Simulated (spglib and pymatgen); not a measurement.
**Ti$_{3}$O$_{5}$ in Cmcm**

Space group Cmcm (No. 63); a = 3.771 Å, b = 9.828 Å, c = 10.012 Å, α = β = γ = 90.00°

| atom | site | symmetry | x | y | z |
|---|---|---|---|---|---|
| Ti | 4c | m2m | 0.0000 | 0.3006 | 0.2500 |
| Ti | 8f | m.. | 0.0000 | 0.6301 | 0.0581 |
| O | 4c | m2m | 0.0000 | 0.7291 | 0.2500 |
| O | 8f | m.. | 0.0000 | 0.4479 | 0.1226 |
| O | 8f | m.. | 0.0000 | 0.1827 | 0.0678 |

All Ti atoms are moved by 0.15 Å along [010], the rest is kept.

Which space group has the crystal after this change?

Orthorhombic, point group mm2 (order 4, from 8), Pearson symbol oS32. Geometry alone; nothing is said of energy. Sites in one of the equivalent settings:

Space group Amm2 (No. 38); a = 10.0115 Å, b = 3.7715 Å, c = 9.8281 Å, α = 90.00°, β = 90.00°, γ = 90.00°

```tsv
atom	site	symmetry	x	y	z
Ti	2a	mm2	0.0000	0.0000	0.3159
Ti	2b	mm2	0.5000	0.5000	0.2147
Ti	4c	.m.	0.1919	0.0000	0.6454
Ti	4c	.m.	0.3081	0.0000	0.3851
O	2b	mm2	0.5000	0.5000	0.7709
O	2a	mm2	0.0000	0.0000	0.7291
O	4c	.m.	0.3726	0.0000	0.5521
O	4c	.m.	0.1274	0.0000	0.4479
O	4c	.m.	0.1822	0.0000	0.1827
O	4c	.m.	0.3178	0.0000	0.8173
```

Coordinates from mp-8057 of the Materials Project (computed, not measured). Analysis: spglib and pymatgen, 0.01 Å.
